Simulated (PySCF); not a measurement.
Gas-phase reaction: 2 MoO2(OH)2 = Mo2O6 + 2 H2O

Energies from PySCF, thermal terms from the rigid-rotor harmonic-oscillator model, ideal gas at 1 bar. † marks an energy on the PBE0/def2-TZVP geometry and frequencies. MP2 freezes the core. All species are closed-shell singlets. Mo: scalar-relativistic def2 core potential, no spin-orbit coupling. MP2 isn't extrapolated to the basis-set limit.

BLYP/def2-TZVP† gives ΔH°(298 K) = 133 kJ.

Q: What do MP2/def2-SVP†, PBE/def2-TZVP†, r2SCAN/def2-TZVP† give?

A: MP2/def2-SVP†: 80 kJ; PBE/def2-TZVP†: 130 kJ; r2SCAN/def2-TZVP†: 132 kJ. For scale, ΔH°(298 K) is 133 kJ at this level, 132 kJ at ωB97M-V/def2-TZVP†, and runs from 64 to 249 kJ over the 17 levels computed.
